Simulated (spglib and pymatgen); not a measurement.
Film: K4ZnP2, R-3m, hexagonal axes (No. 166), a = b = 5.6362 Å, c = 26.0891 Å, α = β = 90.00°, γ = 120.00°.

Substrate: Ge, Fd-3m, origin choice 1 (No. 227), a = b = c = 5.6749 Å, α = β = γ = 90.00°; face (001).

Find a small coincidence cell for low-index faces of K4ZnP2 on Ge (001), and its misfit.

Several could match; the one computed here: lattice matching after Zur and McGill, cells up to 250 Å², about 3 % in length and 1 % in angle, strain as put on the film; geometry alone, chemistry at the interface ignored.

```json
[
 {"film face": "(001)", "film meshes": "3", "substrate meshes": "5", "area (Å²)": "80.5", "side 1 (Å)": "5.67", "side 2 (Å)": "14.47", "angle (°)": "78.7", "strain 1 (%)": "+0.7", "strain 2 (%)": "-3.0"},
 {"film face": "(100)", "film meshes": "none", "substrate meshes": "–", "area (Å²)": "–", "side 1 (Å)": "–", "side 2 (Å)": "–", "angle (°)": "–", "strain 1 (%)": "–", "strain 2 (%)": "–"},
 {"film face": "(110)", "film meshes": "none", "substrate meshes": "–", "area (Å²)": "–", "side 1 (Å)": "–", "side 2 (Å)": "–", "angle (°)": "–", "strain 1 (%)": "–", "strain 2 (%)": "–"},
 {"film face": "(012)", "film meshes": "3", "substrate meshes": "10", "area (Å²)": "161.0", "side 1 (Å)": "5.67", "side 2 (Å)": "28.37", "angle (°)": "90.0", "strain 1 (%)": "+0.7", "strain 2 (%)": "+1.9"}
]
```

Ge: Coordinates from mp-32 of the Materials Project (computed, not measured).

The structure is the DFT-relaxed one (GGA, GGA+U or r2SCAN) of Materials Project entry mp-11719. Analysis: spglib and pymatgen, 0.01 Å.
